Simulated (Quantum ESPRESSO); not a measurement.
Field gradients of Sr2ZrSnO6 from a PBE PAW density (pw.x of a modified build of Quantum ESPRESSO, JTH datasets) with the all-electron reconstruction of Petrilli and co-workers, 22.5 Ha, k-mesh 5×5×5 through Γ:

```xyz
10
Lattice="0.0000 4.1113 4.2359 4.1113 0.0000 4.2359 4.1113 4.1113 0.0000" Properties=species:S:1:pos:R:3 pbc="T T T"
Sr     2.0557     2.0557     2.1180
Sr     6.1670     6.1670     6.3539
Zr     4.1113     4.1113     4.2359
Sn     0.0000     0.0000     0.0000
O      2.0457     4.1113     4.2359
O      6.1769     4.1113     4.2359
O      4.1113     2.0457     4.2359
O      4.1113     6.1769     4.2359
O      4.1113     4.1113     2.1134
O      4.1113     4.1113     6.3584
```
The cell was made here from a computed Materials Project entry: strained by +2 % along the cube axis and by -1 % across it, atoms relaxed (PBE without dispersion, pw.x of Quantum ESPRESSO, symmetry kept). The parent is Sr2ZrSnO6 in Fm-3m; whether this form has been observed was not checked. Stability against distortions was not tested. The run has no spin polarisation.

Vzz is the sum of three terms, each taken along its main axis: the smooth valence density, the ions (nucleus and frozen core) with the augmentation charges of all other spheres, and the all-electron minus smooth density in the atom's own sphere. The split hangs on the datasets.  Cores are frozen. Against all-electron runs on small test molecules, this scheme's |Vzz| missed by −2 to +6 % on O. Sr, Zr, Sn had no test against all-electron runs. Spin–orbit coupling is left out, a limit on Sn.

```tsv
site	smooth valence density	ions and other spheres	own sphere	Vzz (a.u.)
Sr (atoms 1, 2)	-0.002	0.002	?	?
Zr (atom 3)	0.032	-0.031	?	?
Sn (atom 4)	0.040	-0.041	?	?
O1 (atoms 5, 6, 7, 8)	-0.424	0.540	?	?
O2 (atoms 9, 10)	-0.362	0.474	?	?
```

Problem. Complete the blanks.

Solution. 
- Sr (atoms 1, 2), own sphere: 0.045
- Sr (atoms 1, 2), Vzz (a.u.): 0.046
- Zr (atom 3), own sphere: 0.469
- Zr (atom 3), Vzz (a.u.): 0.470
- Sn (atom 4), own sphere: 0.578
- Sn (atom 4), Vzz (a.u.): 0.577
- O1 (atoms 5, 6, 7, 8), own sphere: 0.290
- O1 (atoms 5, 6, 7, 8), Vzz (a.u.): 0.406
- O2 (atoms 9, 10), own sphere: 0.304
- O2 (atoms 9, 10), Vzz (a.u.): 0.416
